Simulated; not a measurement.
CHAlFO, SMILES `O=[CH][Al-][F]` (lower singlet; O–C–Al–F torsion 115°) (charge -1, multiplicity 1). This singlet lies 0.91 eV below the relaxed triplet at the level frozen-core CCSD(T)/aug-cc-pVTZ // PBE0-D3(BJ)/def2-TZVPD.

Z-matrix (Å, degrees):
```
C
O 1 1.2210
H 1 1.1551 2 114.44
Al 1 2.1218 3 116.18 2 175.19
F 4 1.7270 1 96.31 3 70.28
```
Charge -1, spin multiplicity 1.

Frozen-core energies in aug-cc-pVDZ from the program at a geometry from PBE0-D3(BJ)/def2-TZVPD; the HF reference has <S^2> = 0.00 (restricted, and unstable towards unrestricted orbitals) and the T1 diagnostic is 0.019.

```
level     energy (Ha)  difference from CCSDT(Q) (mHa)
--------  -----------  ------------------------------
HF         -454.75091                          645.75
MP2        -455.35063                           46.03
CCSD       -455.37245                           24.21
CCSD(T)    -455.39376                            2.90
CCSDT      -455.39483                            1.83
CCSDT(Q)   -455.39666                            0.00
```
